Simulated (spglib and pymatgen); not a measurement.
TePd: one structure

Space group P6₃/mmc (No. 194); a = b = 4.182 Å, c = 5.738 Å, α = β = 90.00°, γ = 120.00°

```csv
atom,site,symmetry,x,y,z
Te,2c,-6m2,0.3333,0.6667,0.2500
Pd,2a,-3m.,0.0000,0.0000,0.0000
```

Q: List the strongest reflections for Mo Kα radiation (λ = 0.71073 Å).

A: Simulated powder pattern, Mo Kα, λ = 0.71073 Å (kinematic, ideal powder, no thermal factors, no anomalous dispersion; the 30 strongest lines at most, above 1 %, up to 2θ = 45°):

```json
[
 {"2θ (°)": "11.26", "I/Imax (%)": "14", "hkl": "(1 0 -1 0)"},
 {"2θ (°)": "13.33", "I/Imax (%)": "87", "hkl": "(1 0 -1 1)"},
 {"2θ (°)": "18.18", "I/Imax (%)": "100", "hkl": "(1 0 -1 2)"},
 {"2θ (°)": "19.57", "I/Imax (%)": "75", "hkl": "(1 1 -2 0)"},
 {"2θ (°)": "22.63", "I/Imax (%)": "2.0", "hkl": "(2 0 -2 0)"},
 {"2θ (°)": "23.75", "I/Imax (%)": "18", "hkl": "(2 0 -2 1)"},
 {"2θ (°)": "24.26", "I/Imax (%)": "17", "hkl": "(1 0 -1 3)"},
 {"2θ (°)": "26.84", "I/Imax (%)": "32", "hkl": "(2 0 -2 2)"},
 {"2θ (°)": "28.69", "I/Imax (%)": "8.1", "hkl": "(0004)"},
 {"2θ (°)": "30.09", "I/Imax (%)": "1.6", "hkl": "(2 1 -3 0)"},
 {"2θ (°)": "30.91", "I/Imax (%)": "1.4", "hkl": "(1 0 -1 4)"},
 {"2θ (°)": "30.96", "I/Imax (%)": "17", "hkl": "(2 1 -3 1)"},
 {"2θ (°)": "31.36", "I/Imax (%)": "7.9", "hkl": "(2 0 -2 3)"},
 {"2θ (°)": "33.43", "I/Imax (%)": "32", "hkl": "(2 1 -3 2)"},
 {"2θ (°)": "34.24", "I/Imax (%)": "14", "hkl": "(3 0 -3 0)"},
 {"2θ (°)": "34.97", "I/Imax (%)": "26", "hkl": "(1 1 -2 4)"},
 {"2θ (°)": "37.23", "I/Imax (%)": "9.0", "hkl": "(2 1 -3 3)"},
 {"2θ (°)": "37.91", "I/Imax (%)": "4.3", "hkl": "(1 0 -1 5)"},
 {"2θ (°)": "39.74", "I/Imax (%)": "8.3", "hkl": "(2 2 -4 0)"},
 {"2θ (°)": "42.06", "I/Imax (%)": "1.0", "hkl": "(2 1 -3 4)"},
 {"2θ (°)": "42.10", "I/Imax (%)": "5.9", "hkl": "(3 1 -4 1)"},
 {"2θ (°)": "43.01", "I/Imax (%)": "2.7", "hkl": "(2 0 -2 5)"},
 {"2θ (°)": "44.03", "I/Imax (%)": "13", "hkl": "(3 1 -4 2)"}
]
```

The structure is the DFT-relaxed one (GGA, GGA+U or r2SCAN) of Materials Project entry mp-564. By spglib and pymatgen, symprec 0.01 Å.
